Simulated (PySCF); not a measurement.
Gas-phase reaction: TiCl4 + 4 H + O2 + TiO2 → 2 TiCl2(OH)2

Energies from PySCF, thermal terms from the rigid-rotor harmonic-oscillator model, ideal gas at 1 bar. † marks an energy on the PBE0/def2-TZVP geometry and frequencies; other levels use their own. CCSD(T) freezes the core. Open shells (unrestricted): H (multiplicity 2), O2 (multiplicity 3); the rest are closed-shell singlets. TiCl2(OH)2: computed as isolated molecules; such fragments, hydroxides, amides, oligomers or adducts are transient or little studied in the gas. CCSD(T) isn't extrapolated to the basis-set limit. Warning, large T1 diagnostic: TiCl4, TiCl2(OH)2, TiO2 (CCSD(T)/def2-SVP†).

LDA/def2-TZVP† gives ΔH°(298 K) = -1962 kJ.

### Question
What do PBE/def2-SVP, CCSD(T)/def2-SVP†, ωB97X-V/def2-TZVP† give?

### Answer
PBE/def2-SVP: -1745 kJ; CCSD(T)/def2-SVP†: -1781 kJ; ωB97X-V/def2-TZVP†: -1850 kJ. For scale, ΔH°(298 K) is -1962 kJ at this level, -1876 kJ at ωB97M-V/def2-TZVP†, and runs from -2461 to -1676 kJ over the 19 levels computed.
